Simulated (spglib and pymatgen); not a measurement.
An unreduced description of a crystal follows.

```xyz
12
Lattice="1.9945 6.7955 -3.6885 1.8108 -7.3402 4.7428 -3.6877 -6.3679 -5.0499" Properties=species:S:1:pos:R:3 pbc="T T T"
Cl     0.1983    -3.3663    -1.4002
Cl    -0.9448    -1.3143    -3.7494
Cl     1.8366    -1.8022     1.0301
Cl    -0.7386   -10.2094    -1.5535
Gd     0.6394    -0.1449    -1.3280
Gd    -1.3627    -4.4817    -3.8772
Gd     1.3874    -4.9679     1.0160
La    -0.3152    -7.1168    -1.4842
O     -0.0501     1.2163    -5.6715
O      1.3157     0.9709    -3.1926
O      0.3942    -5.8840    -3.4077
O      2.6980     0.7219    -0.7753
```

Q: Determine the space group and list the independent atoms.

A: Orthorhombic, point group mm2, Pearson symbol oS24; the primitive cell holds 12 atoms. Sites, in one of the equivalent choices of origin:

Space group Amm2 (No. 38); a = 3.986 Å, b = 7.970 Å, c = 13.839 Å, α = β = γ = 90.00°

| atom | site | symmetry | x | y | z |
|---|---|---|---|---|---|
| La | 2a | mm2 | 0.0000 | 0.0000 | 0.8404 |
| Gd | 2a | mm2 | 0.0000 | 0.0000 | 0.3318 |
| Gd | 4e | m.. | 0.5000 | 0.2502 | 0.1659 |
| Cl | 2a | mm2 | 0.0000 | 0.0000 | 0.0660 |
| Cl | 2a | mm2 | 0.0000 | 0.0000 | 0.5668 |
| Cl | 4e | m.. | 0.5000 | 0.2424 | 0.4349 |
| O | 2b | mm2 | 0.5000 | 0.5000 | 0.2481 |
| O | 2b | mm2 | 0.5000 | 0.5000 | 0.7487 |
| O | 4d | m.. | 0.0000 | 0.2460 | 0.2483 |

The structure is the DFT-relaxed one (GGA, GGA+U or r2SCAN) of Materials Project entry mp-1222917. By spglib and pymatgen, symprec 0.01 Å.
